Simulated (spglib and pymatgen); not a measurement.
**K2PbO3 in Cmc2₁**

Space group Cmc2₁ (No. 36); a = 10.6484 Å, b = 6.9661 Å, c = 6.0177 Å, α = 90.00°, β = 90.00°, γ = 90.00°

```csv
atom,site,symmetry,x,y,z
K,8b,1,0.3370,0.1404,0.2352
Pb,4a,m..,0.0000,0.1003,0.2689
O,8b,1,0.1334,0.0321,0.0049
O,4a,m..,0.0000,0.3771,0.3760
```

How many optical modes are there at Γ, of which symmetry, and which show in IR and Raman spectra?

Point group mm2, 12 atoms in the primitive cell, 36 modes. Γ = 10A1 + 8A2 + 8B1 + 10B2. Acoustic: A1 + B1 + B2. IR active: 9A1 + 7B1 + 9B2. Raman active: 9A1 + 8A2 + 7B1 + 9B2. Silent: none. (Labels as in phonopy's character tables, standard setting.)

Coordinates from mp-22756 of the Materials Project (computed, not measured). (spglib and pymatgen; tolerance 0.01 Å.)
